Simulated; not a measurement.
## Cost against accuracy: kpoints.mp_grid.grid for CsF (Fm-3m, 2 atoms in the cell)

```xyz
2
Lattice="0.0000 2.9424 2.9424 2.9424 0.0000 2.9424 2.9424 2.9424 0.0000" Properties=species:S:1:pos:R:3 pbc="T T T"
Cs     0.0000     0.0000     0.0000
F      2.9424     2.9424     2.9424
```

Method: PBE (plane waves, PAW).

Base settings: basis.ecutwfc = 30.9 Ry; kpoints.mp_grid.grid = 5 5 5; hamiltonian.xc = pbe; hamiltonian.pseudopotentials = {kind: paw} (the program's default PAW files); scf.occupations.method = fixed.

Misses are taken against the tightest run, 24 24 24, which need not be fully converged itself. The energy is the free energy per atom.

The count of work is k-points × plane waves × bands × iterations; it is no time, and leaves out set-up, grids and terms that scale otherwise. 

The starting cell comes from a database of computed structures (which also holds hypothetical and non-ambient phases and stackings), without a prior relaxation at this level. Its lattice was rescaled by a random factor within 2.5 % of one. In the base run, with a pressure of about 3 GPa the cell is away from its equilibrium volume at this level. The program's pressure includes its estimate of the finite-basis (Pulay) stress.

The runs (kpoints.mp_grid.grid): 1 1 1 | 2 2 2 | 3 3 3 | 4 4 4 | 5 5 5 | 7 7 7 | 8 8 8 | 9 9 9 | 11 11 11 | 13 13 13 | 15 15 15 | 19 19 19 | 24 24 24.

Q: Which is the coarsest setting among those run that, with all tighter ones, holds the energy within 20 meV/atom of the reference, and what does it save?

A: 3 3 3, off by 0.30 meV/atom; it needs 0.0097 of the reference's count of work.

Q: What does the step from 2 2 2 to 4 4 4 buy?

A: It takes the miss in the energy from 23 to 0.06 meV/atom, for 2.7 times the count of work.

| kpoints.mp_grid.grid | energy less reference (meV/atom) | pressure less reference (GPa) | count of work / reference |
|---|---|---|---|
| 1 1 1 | 1924.36 | 24.60 | 0.0028 |
| 2 2 2 | 22.99 | 0.62 | 0.0073 |
| 3 3 3 | 0.30 | 0.00 | 0.0097 |
| 4 4 4 | -0.06 | 0.00 | 0.019 |
| 5 5 5 | 0.03 | 0.00 | 0.024 |
| 7 7 7 | -0.01 | 0.00 | 0.048 |
| 8 8 8 | -0.02 | 0.00 | 0.070 |
| 9 9 9 | -0.01 | 0.00 | 0.085 |
| 11 11 11 | -0.01 | 0.00 | 0.14 |
| 13 13 13 | 0.00 | 0.00 | 0.20 |
| 15 15 15 | -0.01 | 0.00 | 0.29 |
| 19 19 19 | 0.01 | 0.00 | 0.53 |
| 24 24 24 | 0.00 | 0.00 | 1.0 |

Keys are those of the program.
